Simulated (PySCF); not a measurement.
C$_{2}$H$_{6}$Al$_{2}$Br$_{4}$, singlet, at a GFN2-xTB geometry (such geometries of metal compounds can be far from the true shape); DF-PBE/STO-3G (PySCF).

Input for PySCF:
```python
from pyscf import gto, scf, dft

mol = gto.Mole()
mol.atom = '''
    Al    1.278508   -0.002246   -0.017507
    Al   -1.280333    0.002126    0.071097
    C    -0.000086    1.784195   -0.027895
    H     0.877738    2.285826    0.429871
    H    -0.843166    2.286072    0.490951
    H    -0.036724    2.160243   -1.063296
    Br    2.478523   -0.001034    1.883525
    Br    2.241174   -0.002066   -2.047530
    C    -0.008068   -1.784499   -0.020223
    H    -0.881341   -2.278026    0.456382
    H     0.840426   -2.289721    0.484786
    H     0.001188   -2.165675   -1.054352
    Br   -2.344050    0.007809    2.051326
    Br   -2.372374   -0.004577   -1.891672
'''
mol.basis = 'sto-3g'
mol.charge = 0
mol.spin = 0
mol.verbose = 4
mol.build()

mf = dft.RKS(mol)
mf.xc = 'pbe'
mf = mf.density_fit(auxbasis='def2-universal-jkfit')
mf.kernel()
```

Output, abridged:

```
PySCF version 2.14.0

[INPUT] verbose = 4
[INPUT] num. atoms = 14
[INPUT] num. electrons = 184
[INPUT] charge = 0
[INPUT] spin (= nelec alpha-beta = 2S) = 0
[INPUT] symmetry False subgroup None
[INPUT] Mole.unit = angstrom
[INPUT] Symbol           X                Y                Z      unit          X                Y                Z       unit  Magmom
[INPUT]  1 Al     1.278508000000  -0.002246000000  -0.017507000000 AA    2.416029968065  -0.004244324876  -0.033083435263 Bohr   0.0
[INPUT]  2 Al    -1.280333000000   0.002126000000   0.071097000000 AA   -2.419478718243   0.004017557741   0.134353858278 Bohr   0.0
[INPUT]  3 C     -0.000086000000   1.784195000000  -0.027895000000 AA   -0.000162516447   3.371639902818  -0.052713910245 Bohr   0.0
[INPUT]  4 H      0.877738000000   2.285826000000   0.429871000000 AA    1.658684429123   4.319585108410   0.812338458893 Bohr   0.0
[INPUT]  5 H     -0.843166000000   2.286072000000   0.490951000000 AA   -1.593352817545   4.320049981037   0.927762930581 Bohr   0.0
[INPUT]  6 H     -0.036724000000   2.160243000000  -1.063296000000 AA   -0.069398302199   4.082267632509  -2.009338229346 Bohr   0.0
[INPUT]  7 Br     2.478523000000  -0.001034000000   1.883525000000 AA    4.683729663435  -0.001953976813   3.559346398771 Bohr   0.0
[INPUT]  8 Br     2.241174000000  -0.002066000000  -2.047530000000 AA    4.235205057496  -0.003904174173  -3.869270931831 Bohr   0.0
[INPUT]  9 C     -0.008068000000  -1.784499000000  -0.020223000000 AA   -0.015246310373  -3.372214379560  -0.038215931417 Bohr   0.0
[INPUT] 10 H     -0.881341000000  -2.278026000000   0.456382000000 AA   -1.665493112350  -4.304845244638   0.862436988181 Bohr   0.0
[INPUT] 11 H      0.840426000000  -2.289721000000   0.484786000000 AA    1.588174967964  -4.326945591665   0.916112769023 Bohr   0.0
[INPUT] 12 H      0.001188000000  -2.165675000000  -1.054352000000 AA    0.002244994636  -4.092532624817  -1.992436518887 Bohr   0.0
[INPUT] 13 Br    -2.344050000000   0.007809000000   2.051326000000 AA   -4.429612522287   0.014756871307   3.876444332200 Bohr   0.0
[INPUT] 14 Br    -2.372374000000  -0.004577000000  -1.891672000000 AA   -4.483137125039  -0.008649276472  -3.574741997508 Bohr   0.0

nuclear repulsion = 2013.04765398461
number of shells = 54
number of NR pGTOs = 318
number of NR cGTOs = 106
basis = sto-3g
ecp = {}

******** <class 'pyscf.df.df_jk.DFRKS'> ********
method = DFRKS
initial guess = minao
damping factor = 0
level_shift factor = 0
DIIS = <class 'pyscf.scf.diis.CDIIS'>
diis_start_cycle = 1
diis_space = 8
diis_damp = 0
SCF conv_tol = 1e-09
SCF conv_tol_grad = None
SCF max_cycles = 50
direct_scf = False
XC library pyscf.dft.libxc version 7.1.2
    S. Lehtola, C. Steigemann, M. J. T. Oliveira, and M. A. L. Marques,  SoftwareX 7, 1–5 (2018)
XC functionals = pbe
    J. P. Perdew, K. Burke, and M. Ernzerhof,  Phys. Rev. Lett. 77, 3865 (1996)
    J. P. Perdew, K. Burke, and M. Ernzerhof,  Phys. Rev. Lett. 78, 1396 (1997)
    J. P. Perdew, K. Burke, and M. Ernzerhof,  Phys. Rev. Lett. 77, 3865 (1996)
    J. P. Perdew, K. Burke, and M. Ernzerhof,  Phys. Rev. Lett. 78, 1396 (1997)
radial grids:
    Treutler-Ahlrichs [JCP 102, 346 (1995); DOI:10.1063/1.469408] (M4) radial grids

becke partition: Becke, JCP 88, 2547 (1988); DOI:10.1063/1.454033
pruning grids: <function nwchem_prune>
grids dens level: 3
symmetrized grids: False
atomic radii adjust function: <function treutler_atomic_radii_adjust>
small_rho_cutoff = 0
Set gradient conv threshold to 3.16228e-05
Initial guess from minao.
tot grids = 207144
init E= -10726.3876142846
  HOMO = -0.668842389326552  LUMO = -0.408125922806976  gap/eV = 7.09446
cycle= 1 E= -10739.766633173  delta_E= -13.4  |g|= 0.761  |ddm|= 4.33
  HOMO = -0.105715879944845  LUMO = -0.0114164861325605  gap/eV = 2.56602
cycle= 2 E= -10739.4496206916  delta_E= 0.317  |g|= 1.23  |ddm|= 4.07
  HOMO = -0.13431003685403  LUMO = 0.0664263370903451  gap/eV = 5.46231
cycle= 3 E= -10740.047620124  delta_E= -0.598  |g|= 0.168  |ddm|= 2.56
  HOMO = -0.139634564717864  LUMO = 0.0485575243352366  gap/eV = 5.12097
cycle= 4 E= -10740.0547610816  delta_E= -0.00714  |g|= 0.0821  |ddm|= 0.361
  HOMO = -0.142705459648975  LUMO = 0.049763993360777  gap/eV = 5.23736
cycle= 5 E= -10740.0570068912  delta_E= -0.00225  |g|= 0.00777  |ddm|= 0.137
  HOMO = -0.141997685705691  LUMO = 0.0505046537685924  gap/eV = 5.23826
cycle= 6 E= -10740.057038455  delta_E= -3.16e-05  |g|= 0.000932  |ddm|= 0.018
  HOMO = -0.142030476600093  LUMO = 0.0505742590125789  gap/eV = 5.24104
cycle= 7 E= -10740.0570389462  delta_E= -4.91e-07  |g|= 0.000196  |ddm|= 0.00292
  HOMO = -0.142045427539612  LUMO = 0.0505760248505461  gap/eV = 5.24150
cycle= 8 E= -10740.0570389733  delta_E= -2.71e-08  |g|= 2.41e-05  |ddm|= 0.000683
  HOMO = -0.142046093389543  LUMO = 0.0505773869471542  gap/eV = 5.24155
cycle= 9 E= -10740.0570389735  delta_E= -2.62e-10  |g|= 7e-06  |ddm|= 6.17e-05
  HOMO = -0.142045889942256  LUMO = 0.0505775410909352  gap/eV = 5.24155
Extra cycle  E= -10740.0570389735  delta_E= 1.64e-11  |g|= 9.27e-06  |ddm|= 2.96e-05
converged SCF energy = -10740.0570389735
```
